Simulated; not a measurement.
Checking a run of the unnamed code on LiFeCuO₄ (Imma, 14 atoms in the cell). The aim is a self-consistent single point with DFT, PBEsol, plane waves, default PAW files made with PBE.

This input was run:

Input for the unnamed code:
```yaml
# LiFeCuO4
crystal:
  lattice:
    - [-2.771155, 2.823100, 4.856990]
    - [2.771155, -2.823100, 4.856990]
    - [2.771155, 2.823100, -4.856990]
  atoms:
    - { symbol: Li, position: [0.895260, 0.145260, 0.750000] }
    - { symbol: Li, position: [0.104740, 0.854740, 0.250000] }
    - { symbol: Fe, position: [0.000000, 0.500000, 0.500000], spin: 4.0 }
    - { symbol: Fe, position: [0.500000, 0.500000, 0.000000], spin: 4.0 }
    - { symbol: Cu, position: [0.500000, 0.000000, 0.000000] }
    - { symbol: Cu, position: [0.500000, 0.500000, 0.500000] }
    - { symbol: O, position: [0.744260, 0.276190, 0.468070] }
    - { symbol: O, position: [0.255740, 0.723810, 0.531930] }
    - { symbol: O, position: [0.308120, 0.276190, 0.031930] }
    - { symbol: O, position: [0.691880, 0.723810, 0.968070] }
    - { symbol: O, position: [0.762170, 0.286740, 0.024570] }
    - { symbol: O, position: [0.237830, 0.713260, 0.975430] }
    - { symbol: O, position: [0.762170, 0.737600, 0.475430] }
    - { symbol: O, position: [0.237830, 0.262400, 0.524570] }
basis:
  ecutrho_ratio: 2
kpoints:
  mp_grid: { grid: [6, 6, 6], shift: [0.5, 0.5, 0.5] }
hamiltonian:
  xc: pbesol
  pseudopotentials: { kind: paw }
magnetization:
  spin_polarized: true
scf:
  occupations: { method: cold, width: 0.0073 Ry }
output:
  forces: true
  eigenvalues: true
  stress: true
```

Output (repeated stretches shortened):

```
WARN basis.ecutwfc = 420 eV, the default
WARN basis.ecutrho_ratio = 2 (ecutrho = 840 eV) is below the records' recommended cutoff
   [... lines left out ...]
Symmetry: 8 space group operations
Space group: Imma (ITA 74), of the structure as read, at distance tolerance 5.3e-5 Å
Magnetic group: BNS 74.554 (UNI 652), of the structure as read, at distance tolerance 5.3e-5 Å
k-points: 45 of 216
PAW frozen core: Fe, regenerated for the run's functional, and the local potential with it
PAW frozen core: Cu, regenerated for the run's functional, and the local potential with it
PAW frozen core: O, regenerated for the run's functional, and the local potential with it
Initial density: superposition of atomic densities (chi_scale 0.1, normalization cell, long waves kept (reshape's long-wave potential 0.14 eV rms))
Starting moments: Σ|m| = 8 μB on 2 of 14 sites
Initial wavefunctions: pseudopotential atomic-orbital guess
Eigensolver: davidson
Functional: x = pbesol(κ = 0.804, μ = 0.12345679012345678), c = pbesol(β = 0.046)
SCF iter   1: F=—  HF=-26963.795832 eV  |F-HF|=—  |Δ(HF+E_count)|=         —  Δρ=1.16e-1 (↑5.28e-2 ↓1.16e-1)  dr2=1.59e1  dr2_m=7.07e0  M=4.290 μB ∫|m|=5.102 μB  β_m=0.30  ethr=3.10e-3  ⟨swp⟩=5.5  Hψ=24982  notcnv=0  defer=134
Mixer restart at iter 1: flushing history
all-band conjugate gradients solve this SCF's bands
preconditioner: auto → Kerker (q_TF=auto, 2.637 Å⁻¹)
   [... lines left out ...]
SCF iter  22: F=—  HF=-26963.559268 eV  |F-HF|=—  |Δ(HF+E_count)|=   5.90e-8  S|Δr|=    0.00e0  Δρ=1.01e-5 (↑8.62e-6 ↓1.01e-5)  dr2=3.28e-7  dr2_m=8.39e-9  M=6.588 μB ∫|m|=6.789 μB  β_m=0.68  ethr=2.78e-10  ⟨swp⟩=2.0  Hψ=10576  notcnv=0  defer=825
SCF iter  23: F=-26963.559268 eV  HF=-26963.559268 eV  |F-HF|=4.77e-8  |Δ(HF+E_count)|=   4.04e-8  S|Δr|=    0.00e0  Δρ=3.88e-6 (↑2.10e-6 ↓3.88e-6)  dr2=6.91e-8  dr2_m=4.12e-9  M=6.588 μB ∫|m|=6.789 μB  ethr=8.06e-11  ⟨swp⟩=9.2  Hψ=31646  notcnv=0
SCF 1 converged in 23 iterations: F = -26963.559268 eV  dr2 = 6.91e-8
WARN: an SCF from antiferromagnetic starting moments (0.00, 0.00, -4.00, 4.00, 0.00, 0.00, 0.00, 0.00, 0.00, 0.00, 0.00, 0.00, 0.00, 0.00 Bohr magnetons, atom …
   [... lines left out ...]
Absolute magnetization: 6.8303 μB (∫|ρ↑−ρ↓|, with the PAW one-centre terms)
Free energy (F): -26963.559268 eV
Fermi energy:    7.023763 eV
   [... lines left out ...]
  P = ⅓ Tr σ = -10.0300 GPa (-100.300 kbar)
  The stress holds the Pulay correction, which leaves out the density cutoff's part. Without it, at fixed plane waves, as pw.x and ABINIT print it …
settings of this run that can trade accuracy for cost: basis.ecutrho_ratio < 4. Do not mix this run's numbers with those of runs without the same settings …
```

**Question.** Is anything amiss in this input, and did it matter?

**Answer.** The run is not sound. The fault is a density cutoff or grid that is too coarse. The charge density holds wave vectors up to twice those of the orbitals (four times the energy cutoff), and augmentation charges need more still. To fix it, restore the density cutoff. The run converged in 23 iterations without an error; against the sound input the free energy goes down by 5.9 meV/atom, the pressure goes from -10.92 to -10.03 GPa, the largest force goes from 1.113 to 1.101 eV/Å and the size of the net moment stays at 0.47 μB/atom. The full log also holds (shortened here): “WARN basis.ecutrho_ratio = 2 (ecutrho = 840 eV) is below the records' recommended cutoff”. At a fixed set of plane waves, without the program's Pulay estimate, the pressure is -10.78 GPa against -11.64 GPa.

An input that runs soundly differs in these lines (not the only fix; some lines may just follow from the change or write a value another way):
```diff
-basis:
-  ecutrho_ratio: 2
```

With that input, the run converged in 23 iterations: free energy E − TS (on the zero of these files) -26963.4763 eV; Fermi level (on the code's own zero) 7.02 eV; pressure -10.92 GPa; largest force (vector length) 1.113 eV/Å; size of the cell's spin moment 6.59 μB (DFT, PBEsol, plane waves, default PAW files made with PBE).

On the sound input: the starting cell comes from a database of computed structures (which also holds hypothetical and non-ambient phases and stackings), without a prior relaxation at this level. The magnetic order is the one reached from the typed start; others were not searched systematically. The program warned that, by what it read of turns of the moments, another magnetic order lies lower. With a pressure of about -11 GPa the cell is away from its equilibrium volume at this level. Forces in this geometry exceed 1 eV/Å. The unnamed code's pressure includes its estimate of the finite-basis (Pulay) stress. Without the estimate this run gives -11.64 GPa.
